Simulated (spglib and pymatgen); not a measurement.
Mo3Ir in Pm-3n

Space group Pm-3n (No. 223); a = b = c = 5.0028 Å, α = β = γ = 90.00°

| atom | site | symmetry | x | y | z |
|---|---|---|---|---|---|
| Mo | 6c | -4m.2 | 0.0000 | 0.5000 | 0.2500 |
| Ir | 2a | m-3. | 0.0000 | 0.0000 | 0.0000 |

**Question.** Do the factor-group analysis of the Γ-point phonons.

**Answer.** Point group m-3m, 8 atoms in the primitive cell, 24 modes. Γ = A2g + Eg + T1g + T2g + 3T1u + 2T2u. Acoustic: T1u. IR active: 2T1u. Raman active: Eg + T2g. Silent: A2g + T1g + 2T2u. (Labels as in phonopy's character tables, standard setting.)

**Question.** Can this crystal be polar, piezoelectric or chiral, and how many independent tensor components has it?

**Answer.** 
* **Point group**: m-3m
* **Centre of inversion**: yes
* **Chiral (Sohncke) group**: no
* **Spontaneous polarisation**: forbidden
* **Dielectric tensor**: 1 independent; non-zero ε11, ε22, ε33
* **Piezoelectric tensor**: all zero
* **Elastic tensor**: 3 independent; non-zero C11, C12, C13, C22, C23, C33, C44, C55, C66

(Cartesian frame: a along x, b in the xy plane; Voigt indices.)

The structure is the DFT-relaxed one (GGA, GGA+U or r2SCAN) of Materials Project entry mp-1120. By spglib and pymatgen, symprec 0.01 Å.
